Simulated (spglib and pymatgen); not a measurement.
V2(Co7B2)3: cubic, a = 10.4109 Å, b = 10.4109 Å, c = 10.4109 Å, α = 90.00°, β = 90.00°, γ = 90.00°.

### Question
Compute d for (2 0 -1) and (1 1 -2) and their interplanar angle.

### Answer
d(2 0 -1) = 4.656 Å, d(1 1 -2) = 4.250 Å, angle between normals 43.1°; both lie in the zone [132].

### Question
Give the spacings of the planes (3 -2 2) and (2 -1 0) and the angle between them.

### Answer
d(3 -2 2) = 2.525 Å, d(2 -1 0) = 4.656 Å, angle between normals 29.8°; both lie in the zone [241].

### Question
Compute d for (-2 3 2) and (-2 3 -1) and their interplanar angle.

### Answer
d(-2 3 2) = 2.525 Å, d(-2 3 -1) = 2.782 Å, angle between normals 44.5°; both lie in the zone [-3 -2 0].

Coordinates from mp-1193908 of the Materials Project (computed, not measured). Analysis: spglib and pymatgen, 0.01 Å.
